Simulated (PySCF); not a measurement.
Gas-phase reaction: SiCl2F2 + 3 SiF2 = 2 SiF4 + 2 SiCl

Computed with PySCF and rigid-rotor harmonic-oscillator thermochemistry at 1 bar. † marks an energy on the PBE0/def2-TZVP geometry and frequencies; other levels use their own. MP2 freezes the core. 6-31G* has spherical d functions here. Open shells (unrestricted): SiCl (multiplicity 2, electronic degeneracy 4); the rest are closed-shell singlets. Spin-orbit splitting is ignored; it lowers the true energy and changes the entropy of SiCl. B3LYP is the form with VWN-RPA correlation. MP2 isn't extrapolated to the basis-set limit; its ΔH°(298 K) is 92.7 kJ in def2-SVP and 90.3 kJ in def2-TZVPP. The harmonic model lacks anharmonicity and excited electronic states, which grow with temperature; levels with a mode under 35 cm⁻¹ are left out.

ΔH° and ΔS° at 298 K: B3LYP/6-31G* 90 kJ, -48 J/K; B3LYP/def2-TZVP† 106 kJ, -49 J/K; HF/6-31G* -30 kJ, -47 J/K; MP2/def2-TZVPP† 90 kJ, -49 J/K; PBE/def2-TZVP† 120 kJ, -49 J/K; PBE0/def2-SVP† 96 kJ, -49 J/K.

Q: With the heat capacities included, give log10 K (1 bar) at 1000, 1200, 1400, 1800, 2000 K from B3LYP/6-31G*, B3LYP/def2-TZVP†, HF/6-31G*, MP2/def2-TZVPP†, PBE/def2-TZVP†, PBE0/def2-SVP†.

A: 
| T (K) | B3LYP/6-31G* | B3LYP/def2-TZVP† | HF/6-31G* | MP2/def2-TZVPP† | PBE/def2-TZVP† | PBE0/def2-SVP† |
|---|---|---|---|---|---|---|
| 1000 | -7.2 | -8.0 | -0.8 | -7.2 | -8.8 | -7.5 |
| 1200 | -6.3 | -7.1 | -1.0 | -6.4 | -7.7 | -6.6 |
| 1400 | -5.7 | -6.4 | -1.2 | -5.8 | -6.9 | -6.0 |
| 1800 | -4.9 | -5.5 | -1.4 | -5.0 | -5.9 | -5.2 |
| 2000 | -4.6 | -5.1 | -1.4 | -4.7 | -5.5 | -4.9 |
